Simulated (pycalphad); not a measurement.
CALPHAD calculation (pycalphad, COST 507 light-alloy database (1999)), 1 atm. These are 1990s assessments: newer ones move some temperatures and phases.

Question: How does the equilibrium phase assembly of Sn-37.2Zn (at.%) change on cooling from 627 °C to 27 °C?

Answer: 
```csv
T (°C),phases above,phases below
300.2,LIQUID,HCP_ZN + LIQUID
198.5,HCP_ZN + LIQUID,BCT_A5 + HCP_ZN
```
Changes were sought between steps of 10 K, so a narrower field can be missed.

HCP_ZN is hcp (Zn); BCT_A5 is bct (Sn).
